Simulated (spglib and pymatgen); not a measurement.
Space group P4₂/n, origin choice 1 (No. 86); a = b = 10.140 Å, c = 5.099 Å, α = β = γ = 90.00°

```json
[
 {"atom": "Ti", "site": "8g", "symmetry": "1", "x": "0.4184", "y": "0.1046", "z": "0.0359"},
 {"atom": "Ti", "site": "8g", "symmetry": "1", "x": "0.1431", "y": "0.0278", "z": "0.2870"},
 {"atom": "Ti", "site": "8g", "symmetry": "1", "x": "0.7156", "y": "0.1824", "z": "0.0051"},
 {"atom": "As", "site": "8g", "symmetry": "1", "x": "0.2056", "y": "0.0410", "z": "0.7885"}
]
```

List all atoms of the conventional cell.

32 atoms, in fractional coordinates:

| atom | x | y | z |
|---|---|---|---|
| Ti | 0.0816 | 0.3954 | 0.4641 |
| Ti | 0.1046 | 0.5816 | 0.9641 |
| Ti | 0.3954 | 0.9184 | 0.5359 |
| Ti | 0.4184 | 0.1046 | 0.0359 |
| Ti | 0.5816 | 0.8954 | 0.0359 |
| Ti | 0.6046 | 0.0816 | 0.5359 |
| Ti | 0.8954 | 0.4184 | 0.9641 |
| Ti | 0.9184 | 0.6046 | 0.4641 |
| Ti | 0.0278 | 0.8569 | 0.7130 |
| Ti | 0.1431 | 0.0278 | 0.2870 |
| Ti | 0.3569 | 0.4722 | 0.2130 |
| Ti | 0.4722 | 0.6431 | 0.7870 |
| Ti | 0.5278 | 0.3569 | 0.7870 |
| Ti | 0.6431 | 0.5278 | 0.2130 |
| Ti | 0.8569 | 0.9722 | 0.2870 |
| Ti | 0.9722 | 0.1431 | 0.7130 |
| Ti | 0.1824 | 0.2844 | 0.9949 |
| Ti | 0.2156 | 0.6824 | 0.4949 |
| Ti | 0.2844 | 0.8176 | 0.0051 |
| Ti | 0.3176 | 0.2156 | 0.5051 |
| Ti | 0.6824 | 0.7844 | 0.5051 |
| Ti | 0.7156 | 0.1824 | 0.0051 |
| Ti | 0.7844 | 0.3176 | 0.4949 |
| Ti | 0.8176 | 0.7156 | 0.9949 |
| As | 0.0410 | 0.7944 | 0.2115 |
| As | 0.2056 | 0.0410 | 0.7885 |
| As | 0.2944 | 0.4590 | 0.7115 |
| As | 0.4590 | 0.7056 | 0.2885 |
| As | 0.5410 | 0.2944 | 0.2885 |
| As | 0.7056 | 0.5410 | 0.7115 |
| As | 0.7944 | 0.9590 | 0.7885 |
| As | 0.9590 | 0.2056 | 0.2115 |

The structure is the DFT-relaxed one (GGA, GGA+U or r2SCAN) of Materials Project entry mp-1199934. Worked out with spglib and pymatgen to 0.01 Å.
